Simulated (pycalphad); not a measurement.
An equivalent pycalphad script:

```python
from pycalphad import Database, equilibrium, calculate, variables as v
import numpy as np
db = Database('COST507.tdb')
comps = ['CR', 'ZN', 'VA']
phases = ['BCC_A2', 'CRZN13', 'CRZN17', 'HCP_ZN', 'LIQUID']
eq = equilibrium(db, comps, phases, {v.X('ZN'): 0.3805, v.T: np.arange(1450, 349, -20), v.P: 101325, v.N: 1}, output=['HM', 'SM'])
```

Source of the numbers: pycalphad with the COST 507 light-alloy database (1999); pressure 1 atm. No gas phase is included, though pure Zn would boil below 1177 °C. These are 1990s assessments: newer ones move some temperatures and phases. Phase fractions are per mole of atoms. Diffusion is slow at the low end, where real alloys seldom reach equilibrium.

Results at three of the temperatures:

```
T = 1030.00 K, P = 101325 Pa, N = 1 mol of atoms
G = -47220 J/mol, H = 23958 J/mol, S = 69.10 J/(mol K)  (SER reference)
chemical potentials (J/mol): Cr -38392, Zn -61593
phase             fraction      x(Cr)      x(Zn)
BCC_A2              0.6096     1.0000    4.1e-05
LIQUID              0.3904     0.0253     0.9747
```

```
T = 830.00 K, P = 101325 Pa, N = 1 mol of atoms
G = -34087 J/mol, H = 17440 J/mol, S = 62.08 J/(mol K)  (SER reference)
chemical potentials (J/mol): Cr -27635, Zn -44593
phase             fraction      x(Cr)      x(Zn)
BCC_A2              0.6170     1.0000   4.74e-05
LIQUID              0.3830     0.0067     0.9933
```

```
T = 550.00 K, P = 101325 Pa, N = 1 mol of atoms
G = -19162 J/mol, H = 6202 J/mol, S = 46.12 J/(mol K)  (SER reference)
chemical potentials (J/mol): Cr -15046, Zn -25864
phase             fraction      x(Cr)      x(Zn)
BCC_A2              0.5903     1.0000   4.05e-05
CRZN13              0.4097     0.0714     0.9286
```

Changes of the phase set, refined by bisection:

| T (°C) | phases above | phases below |
|---|---|---|
| 489 ± 2 | bcc + liquid | bcc + CRZN13 |

Database names, with the compositions (at.%) that they take in these runs: CRZN13: Zn 93 Cr 7. BCC_A2 is bcc.
